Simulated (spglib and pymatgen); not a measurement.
Simulated powder pattern, Cu Kα, λ = 1.54184 Å (kinematic, ideal powder, no thermal factors, no anomalous dispersion; the 14 strongest lines at most, above 1 %, up to 2θ = 90°):

```json
[
 {"2θ (°)": "32.75", "I/Imax (%)": "15"},
 {"2θ (°)": "35.73", "I/Imax (%)": "100"},
 {"2θ (°)": "38.83", "I/Imax (%)": "38"},
 {"2θ (°)": "40.04", "I/Imax (%)": "19"},
 {"2θ (°)": "40.76", "I/Imax (%)": "27"},
 {"2θ (°)": "41.24", "I/Imax (%)": "19"},
 {"2θ (°)": "45.28", "I/Imax (%)": "10"},
 {"2θ (°)": "46.32", "I/Imax (%)": "23"},
 {"2θ (°)": "49.16", "I/Imax (%)": "16"},
 {"2θ (°)": "56.23", "I/Imax (%)": "10"},
 {"2θ (°)": "60.40", "I/Imax (%)": "18"},
 {"2θ (°)": "66.05", "I/Imax (%)": "12"},
 {"2θ (°)": "71.60", "I/Imax (%)": "19"},
 {"2θ (°)": "72.07", "I/Imax (%)": "18"}
]
```

Question: To which candidate does the pattern belong?
A. MgH2, Pbca (No. 61), a = 4.7219 Å, b = 9.3058 Å, c = 4.8703 Å, α = β = γ = 90.00°
B. MgB4, Pnma (No. 62), a = 5.4695 Å, b = 4.3781 Å, c = 7.4130 Å, α = β = γ = 90.00°
C. CrB2, P6/mmm (No. 191), a = b = 2.9593 Å, c = 3.0319 Å, α = β = 90.00°, γ = 120.00°
D. YB4, P4/mbm (No. 127), a = b = 7.1041 Å, c = 4.0190 Å, α = β = γ = 90.00°

Answer: B, MgB4, Pnma (No. 62), a = 5.4695 Å, b = 4.3781 Å, c = 7.4130 Å, α = β = γ = 90.00°

Other candidates: MgH2, DFT-relaxed, Materials Project mp-568441; YB4, DFT-relaxed, Materials Project mp-637; CrB2, DFT-relaxed, Materials Project mp-374.

Coordinates from mp-365 of the Materials Project (computed, not measured). By spglib and pymatgen, symprec 0.01 Å.
